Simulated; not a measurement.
Unnamed-code run on NaH (Fm-3m, 2 atoms in the cell): self-consistent single point.

Method of the run: PBE0, default PAW files made with PBE (plane waves; the unnamed code).

```xyz
2
Lattice="0.0000 2.3864 2.3864 2.3864 0.0000 2.3864 2.3864 2.3864 0.0000" Properties=species:S:1:pos:R:3 pbc="T T T"
Na     0.0000     0.0000     0.0000
H      2.3864     2.3864     2.3864
```

Reference input (self-consistent single point, DFT, PBE0, plane waves, default PAW files made with PBE): basis.ecutwfc = 420 eV; kpoints.mp_grid.grid = 8 8 8; hamiltonian.xc = pbe0; hamiltonian.pseudopotentials = {kind: paw} (the program's default PAW files); scf.occupations.method = fixed. This run's input differs from it in these lines:

Input for the unnamed code:
```diff
@@ -10,3 +10,3 @@
 basis:
-  ecutwfc: 420.0
+  ecutwfc: 380.0
 kpoints:
```

Log, with long lists cut:

```
   [... inner SCF lines left out ...]
SCF 1 stopped early in 2 iterations: F = -1502.674761 eV  dr2 = 1.32e-5
Functional: x = 0.75 pbe(κ = 0.804, μ = 0.2195149727645171) + 0.25 exact, c = pbe(β = 0.06672455060314922)
Exchange kernel: α = 0.2500, full range, Wigner–Seitz truncation, v(0) = 20057.3029 eV·Å³, q-mesh 8×8×8, nearest image of the exchange supercell L = 27.00 Å, …
SCF 2 stopped early in 5 iterations: F = -1503.055047 eV  dr2 = 1.58e-6
hybrid outer 1: dexx = +1.870e-3 eV, tail = 7.89e-6 eV
Exchange kernel: α = 0.2500, full range, Wigner–Seitz truncation, v(0) = 20057.3029 eV·Å³, q-mesh 8×8×8, nearest image of the exchange supercell L = 27.00 Å, …
SCF 3 converged in 4 iterations: F = -1503.055002 eV  dr2 = 1.36e-10
hybrid outer 2: dexx = +7.138e-8 eV, tail = 2.45e-9 eV, Δε = 3.69e-3 eV (about 1.05e-4 eV left of the loop's levels)
hybrid SCF converged: 2 outer / 9 inner (+2 warm-up), last move |dexx| = 7.14e-8 eV, tail = 2.45e-9 eV
Stability not checked (fock_operator)
Free energy (F): -1503.055002 eV
Frozen-core exchange: fock
Internal energy: -1503.055002 eV  (E = F + TS)
E sigma→0 (E₀):  -1503.055002 eV
Fermi energy:    -0.117157 eV
--- Forces (eV/Å), atoms counted from 1 ---
  atom   1  Na     0.00000000    -0.00000000     0.00000000
  atom   2  H      0.00000000    -0.00000000    -0.00000000
--- Stress (GPa, compression-positive) ---
        0.531158       0.000000      -0.000000
       -0.000000       0.531158       0.000000
        0.000000      -0.000000       0.531158
  P = ⅓ Tr σ = 0.5312 GPa (5.312 kbar)
  The stress holds the Pulay correction. Without it, at fixed plane waves, as pw.x and ABINIT print it: P = 0.3928 GPa
```

The run converged, with 11 iterations in all over 3 SCF loops. Against the reference run the free energy rises by 1.1 meV/atom, the pressure stays at 0.53 GPa and the gap on the mesh stays at 5.602 eV.

The starting cell comes from a database of computed structures (which also holds hypothetical and non-ambient phases and stackings), without a prior relaxation at this level. The unnamed code's pressure includes its estimate of the finite-basis (Pulay) stress. The cutoff lies below the one recommended for these files.
